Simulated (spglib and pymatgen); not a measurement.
Space group R-3m, hexagonal axes (No. 166); a = b = 5.147 Å, c = 14.010 Å, α = β = 90.00°, γ = 120.00°

```json
[
 {"atom": "K", "site": "3b", "symmetry": "-3m", "x": "0.0000", "y": "0.0000", "z": "0.5000"},
 {"atom": "P", "site": "3a", "symmetry": "-3m", "x": "0.0000", "y": "0.0000", "z": "0.0000"},
 {"atom": "F", "site": "18h", "symmetry": ".m", "x": "0.2962", "y": "0.1481", "z": "0.0668"}
]
```

Question: Which lines does a powder of this crystal give with neutron radiation (λ = 1.5401 Å)?

Answer: Simulated powder pattern, neutron, λ = 1.5401 Å (kinematic, ideal powder, no thermal factors, coherent scattering alone; the 30 strongest lines at most, above 1 %, up to 2θ = 90°):

| 2θ (°) | d (Å) | I/Imax (%) | hkl |
|---|---|---|---|
| 18.98 | 4.670 | 27 | (0003) |
| 20.89 | 4.247 | 92 | (1 0 -1 1) |
| 23.63 | 3.761 | 40 | (0 1 -1 2) |
| 32.47 | 2.754 | 46 | (1 0 -1 4) |
| 37.88 | 2.372 | 16 | (0 1 -1 5) |
| 38.51 | 2.335 | 18 | (0006) |
| 40.96 | 2.201 | 81 | (0 2 -2 1) |
| 42.52 | 2.124 | 45 | (2 0 -2 2) |
| 48.35 | 1.880 | 30 | (0 2 -2 4) |
| 52.40 | 1.744 | 100 | (2 0 -2 5) |
| 52.89 | 1.729 | 50 | (1 1 -2 6) |
| 59.30 | 1.557 | 16 | (0009) |
| 60.96 | 1.518 | 76 | (2 1 -3 4) |
| 62.28 | 1.489 | 8.8 | (0 2 -2 7) |
| 64.46 | 1.444 | 11 | (1 2 -3 5) |
| 65.90 | 1.416 | 26 | (0 3 -3 3)+(3 0 -3 3) |
| 68.00 | 1.377 | 20 | (2 0 -2 8) |
| 70.64 | 1.332 | 10 | (1 1 -2 9) |
| 73.52 | 1.287 | 76 | (2 2 -4 0) |
| 75.80 | 1.254 | 46 | (3 0 -3 6)+(0 3 -3 6) |
| 76.75 | 1.240 | 11 | (2 2 -4 3) |
| 77.41 | 1.231 | 8.6 | (1 3 -4 1) |
| 78.47 | 1.217 | 13 | (3 1 -4 2) |
| 78.73 | 1.214 | 23 | (1 2 -3 8) |
| 80.97 | 1.186 | 81 | (0 2 -2 10) |
| 82.69 | 1.166 | 12 | (1 3 -4 4) |
| 86.21 | 1.127 | 19 | (2 2 -4 6) |
| 87.77 | 1.111 | 20 | (4 0 -4 1) |
| 88.27 | 1.106 | 27 | (2 0 -2 11) |
| 88.81 | 1.100 | 12 | (0 4 -4 2) |

The structure is the DFT-relaxed one (GGA, GGA+U or r2SCAN) of Materials Project entry mp-675569. By spglib and pymatgen, symprec 0.01 Å.
